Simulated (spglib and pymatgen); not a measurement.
```yaml
crystal:
  lattice:
    - [3.90929, 0.00000, 0.00000]
    - [0.00000, 3.90929, 0.00000]
    - [0.00000, 0.00000, 5.52212]
  atoms:
    - { symbol: Zn, position: [0.50000, 0.00000, 0.76306] }
    - { symbol: Zn, position: [0.00000, 0.50000, 0.23694] }
    - { symbol: Se, position: [0.00000, 0.00000, 0.50000] }
    - { symbol: S, position: [0.50000, 0.50000, 0.00000] }
```

Problem. Compute the reciprocal basis b1, b2, b3 (a_i·b_j = 2π δ_ij).

Solution. rows in 1/Å:
```
1.6072  0.0000  0.0000
0.0000  1.6072  0.0000
0.0000  0.0000  1.1378
```

Zone volume 2.939 Å⁻³.

Problem. Reduce the Γ-centred 9×9×6 Monkhorst–Pack mesh by symmetry and time reversal: how many points are left?

Solution. 60 of 486.

Coordinates from mp-1215430 of the Materials Project (computed, not measured). Analysis: spglib and pymatgen, 0.01 Å.
